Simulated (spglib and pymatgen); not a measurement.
Film: CaCd2, P6₃/mmc (No. 194), a = b = 6.0380 Å, c = 9.5229 Å, α = β = 90.00°, γ = 120.00°.

Substrate: InP, F-43m (No. 216), a = b = c = 5.9039 Å, α = β = γ = 90.00°; face (001).

Problem. How well do low-index faces of CaCd2 match InP (001)? Give a small common cell within about 3 % in length and 1 % in angle.

Solution. This is not unique; one that fits is lattice matching after Zur and McGill, cells up to 250 Å², about 3 % in length and 1 % in angle, strain as put on the film; geometry alone, chemistry at the interface ignored.

| film face | film meshes | substrate meshes | area (Å²) | side 1 (Å) | side 2 (Å) | angle (°) | strain 1 (%) | strain 2 (%) |
|---|---|---|---|---|---|---|---|---|
| (001) | 5 | 9 | 156.9 | 5.90 | 26.73 | 83.7 | -2.2 | +1.6 |
| (100) | 3 | 10 | 174.3 | 9.33 | 18.67 | 90.0 | -2.0 | +3.1 |
| (110) | none | – | – | – | – | – | – | – |
| (101) | 3 | 11 | 191.7 | 5.90 | 32.61 | 84.8 | -2.2 | -0.4 |

InP: The structure is the DFT-relaxed one (GGA, GGA+U or r2SCAN) of Materials Project entry mp-20351.

The structure is the DFT-relaxed one (GGA, GGA+U or r2SCAN) of Materials Project entry mp-1078. By spglib and pymatgen, symprec 0.01 Å.
